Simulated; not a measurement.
We look at the energy of the reaction between neutral defects in TiN (rock salt, Fm-3m). Reaction: cell A + cell B → 64 TiN (rock salt). A negative value means that the right-hand side lies lower.

Cell A: a supercell of 64 sites of TiN (rock salt, Fm-3m) with N off the lattice sites (1 N at 1.33 Å); partly filled levels (a metallic host or states in the gap) with PBE; an odd number of electrons; spin state with PBE: no moments, k-point mesh 3×3×3.
```xyz
65
Lattice="8.4941 0.0000 0.0000 0.0000 8.4941 0.0000 0.0000 0.0000 8.4941" Properties=species:S:1:pos:R:3 pbc="T T T"
Ti    -0.0086    -0.0030    -0.0030
N      2.1235     0.0000     0.0000
Ti    -0.0138     2.1097     2.1097
N      2.1126     2.0715     2.0715
Ti     2.1205    -0.0124     2.0942
N     -0.0097    -0.0092     2.1138
Ti     2.1205     2.0942    -0.0124
N     -0.0097     2.1138    -0.0092
Ti    -0.0293    -0.0124     4.2440
N      2.1235     0.0000     4.2470
Ti     0.0024     2.1259     6.3535
N      2.1235     2.1433     6.3508
Ti     2.1266     0.0124     6.3999
N     -0.0048     0.0000     6.3753
Ti     2.1142     1.9791     4.2377
N     -0.0520     2.0715     4.2361
Ti    -0.0293     4.2440    -0.0124
N      2.1235     4.2470     0.0000
Ti     0.0024     6.3535     2.1259
N      2.1235     6.3508     2.1433
Ti     2.1142     4.2377     1.9791
N     -0.0520     4.2361     2.0715
Ti     2.1266     6.3999     0.0124
N     -0.0048     6.3753     0.0000
Ti    -0.1445     4.2377     4.2377
Ti     0.0171     6.3682     6.3682
N      2.1344     6.4225     6.4225
Ti     2.1328     4.2564     6.5150
N      0.0198     4.2470     6.3508
Ti     2.1328     6.5150     4.2564
N      0.0198     6.3508     4.2470
Ti     4.2557     0.0030     0.0030
N      6.3705     0.0000     0.0000
Ti     4.2299     2.1259     2.1259
N      6.3613     2.1138     2.1138
Ti     6.3675    -0.0030     2.1149
N      4.2518     0.0000     2.1188
Ti     6.3675     2.1149    -0.0030
N      4.2518     2.1188     0.0000
Ti     4.2763     0.0124     4.2501
N      6.3705     0.0000     4.2470
Ti     4.2446     2.1406     6.3682
N      6.3705     2.1188     6.3753
Ti     6.3735     0.0030     6.3792
N      4.2567     0.0092     6.3803
Ti     6.3581     2.0942     4.2440
N      4.2273     2.1433     4.2470
Ti     4.2763     4.2501     0.0124
N      6.3705     4.2470     0.0000
Ti     4.2446     6.3682     2.1406
N      6.3705     6.3753     2.1188
Ti     6.3581     4.2440     2.0942
N      4.2273     4.2470     2.1433
Ti     6.3735     6.3792     0.0030
N      4.2567     6.3803     0.0092
Ti     4.3914     4.2564     4.2564
N      6.3705     4.2470     4.2470
Ti     4.2608     6.3843     6.3843
N      6.3798     6.3803     6.3803
Ti     6.3829     4.2501     6.3999
N      4.2990     4.2579     6.4225
Ti     6.3829     6.3999     4.2501
N      4.2990     6.4225     4.2579
N      2.5079     4.6314     4.6314
N      1.7390     3.8626     3.8626
```

Cell B: a supercell of 64 sites of TiN (rock salt, Fm-3m) with one empty N site amid 6 Ti; partly filled levels (a metallic host or states in the gap) with PBE; an odd number of electrons; spin state with PBE: no moments, k-point mesh 3×3×3.
```yaml
crystal:
  lattice:
    - [8.49406, 0.00000, 0.00000]
    - [0.00000, 8.49406, 0.00000]
    - [0.00000, 0.00000, 8.49406]
  atoms:
    - { symbol: Ti, position: [0.00031, 0.00000, 0.00000] }
    - { symbol: N, position: [0.25000, 0.00000, 0.00000] }
    - { symbol: Ti, position: [0.99993, 0.24993, 0.24993] }
    - { symbol: N, position: [0.25000, 0.25122, 0.25122] }
    - { symbol: Ti, position: [0.25000, 0.00000, 0.24782] }
    - { symbol: N, position: [0.99938, 0.00000, 0.24938] }
    - { symbol: Ti, position: [0.25000, 0.24782, 0.00000] }
    - { symbol: N, position: [0.99938, 0.24938, 0.00000] }
    - { symbol: Ti, position: [0.99782, 0.00000, 0.50000] }
    - { symbol: N, position: [0.25000, 0.00000, 0.50000] }
    - { symbol: Ti, position: [0.99993, 0.24993, 0.75007] }
    - { symbol: N, position: [0.25000, 0.25122, 0.74878] }
    - { symbol: Ti, position: [0.25000, 0.00000, 0.75218] }
    - { symbol: N, position: [0.99938, 0.00000, 0.75062] }
    - { symbol: Ti, position: [0.25000, 0.23596, 0.50000] }
    - { symbol: N, position: [0.00122, 0.25122, 0.50000] }
    - { symbol: Ti, position: [0.99782, 0.50000, 0.00000] }
    - { symbol: N, position: [0.25000, 0.50000, 0.00000] }
    - { symbol: Ti, position: [0.99993, 0.75007, 0.24993] }
    - { symbol: N, position: [0.25000, 0.74878, 0.25122] }
    - { symbol: Ti, position: [0.25000, 0.50000, 0.23596] }
    - { symbol: N, position: [0.00122, 0.50000, 0.25122] }
    - { symbol: Ti, position: [0.25000, 0.75218, 0.00000] }
    - { symbol: N, position: [0.99938, 0.75062, 0.00000] }
    - { symbol: Ti, position: [0.98596, 0.50000, 0.50000] }
    - { symbol: Ti, position: [0.99993, 0.75007, 0.75007] }
    - { symbol: N, position: [0.25000, 0.74878, 0.74878] }
    - { symbol: Ti, position: [0.25000, 0.50000, 0.76404] }
    - { symbol: N, position: [0.00122, 0.50000, 0.74878] }
    - { symbol: Ti, position: [0.25000, 0.76404, 0.50000] }
    - { symbol: N, position: [0.00122, 0.74878, 0.50000] }
    - { symbol: Ti, position: [0.49969, 0.00000, 0.00000] }
    - { symbol: N, position: [0.75000, 0.00000, 0.00000] }
    - { symbol: Ti, position: [0.50007, 0.24993, 0.24993] }
    - { symbol: N, position: [0.75000, 0.24938, 0.24938] }
    - { symbol: Ti, position: [0.75000, 0.00000, 0.25031] }
    - { symbol: N, position: [0.50062, 0.00000, 0.24938] }
    - { symbol: Ti, position: [0.75000, 0.25031, 0.00000] }
    - { symbol: N, position: [0.50062, 0.24938, 0.00000] }
    - { symbol: Ti, position: [0.50218, 0.00000, 0.50000] }
    - { symbol: N, position: [0.75000, 0.00000, 0.50000] }
    - { symbol: Ti, position: [0.50007, 0.24993, 0.75007] }
    - { symbol: N, position: [0.75000, 0.24938, 0.75062] }
    - { symbol: Ti, position: [0.75000, 0.00000, 0.74969] }
    - { symbol: N, position: [0.50062, 0.00000, 0.75062] }
    - { symbol: Ti, position: [0.75000, 0.24782, 0.50000] }
    - { symbol: N, position: [0.49878, 0.25122, 0.50000] }
    - { symbol: Ti, position: [0.50218, 0.50000, 0.00000] }
    - { symbol: N, position: [0.75000, 0.50000, 0.00000] }
    - { symbol: Ti, position: [0.50007, 0.75007, 0.24993] }
    - { symbol: N, position: [0.75000, 0.75062, 0.24938] }
    - { symbol: Ti, position: [0.75000, 0.50000, 0.24782] }
    - { symbol: N, position: [0.49878, 0.50000, 0.25122] }
    - { symbol: Ti, position: [0.75000, 0.74969, 0.00000] }
    - { symbol: N, position: [0.50062, 0.75062, 0.00000] }
    - { symbol: Ti, position: [0.51404, 0.50000, 0.50000] }
    - { symbol: N, position: [0.75000, 0.50000, 0.50000] }
    - { symbol: Ti, position: [0.50007, 0.75007, 0.75007] }
    - { symbol: N, position: [0.75000, 0.75062, 0.75062] }
    - { symbol: Ti, position: [0.75000, 0.50000, 0.75218] }
    - { symbol: N, position: [0.49878, 0.50000, 0.74878] }
    - { symbol: Ti, position: [0.75000, 0.75218, 0.50000] }
    - { symbol: N, position: [0.49878, 0.74878, 0.50000] }
```

Reference: TiN (rock salt, Fm-3m), 64 atoms in the cell, a perfect crystal on lattice vectors that match the other cells'; metallic (partly filled levels) with PBE; spin state with PBE: run without spin, k-point mesh 3×3×3 on the run's own vectors.

All numbers come from an electronic-structure code, plane waves with PAW, the program's default PAW set, cutoff 420 eV, 500 eV for r2SCAN. The structures are at rest with PBE, within the held lattices; other levels are single points on them. Neutral cells; Fermi-Dirac smearing of at most 0.05 eV in the solids, energies taken to zero width. The lattices are those relaxed with PBE, so at other levels the solids can be strained, which adds to the spread. Larger cells are relaxed from a start prepared with the learned potential CHGNet, on a coarser mesh till forces fall under 0.03 eV/Å, which some starts already meet. A dispersion term (D3(BJ), or D4 for r2SCAN) was computed beside these levels and is taken off wherever the name lacks it. Static lattices, no vibrational contributions. No structure search was made; lower ones may exist. Values are for these cell sizes. Cell A has symmetry R-3m and got no random move, so less symmetric positions, which may lie lower, weren't tried. Cell B has symmetry Pm-3m and got no random move, so less symmetric positions, which may lie lower, weren't tried.

Give the value at the level r2SCAN.

-7.11 eV, for cell A + cell B → 64 TiN (rock salt).

List the value at the remaining levels and say how far they part.


```json
[
 {"Method": "PBE", "value (eV)": "-6.71", "less r2SCAN": "0.40"}
]
```

The levels span 0.40 eV, from r2SCAN (-7.11) to PBE (-6.71).
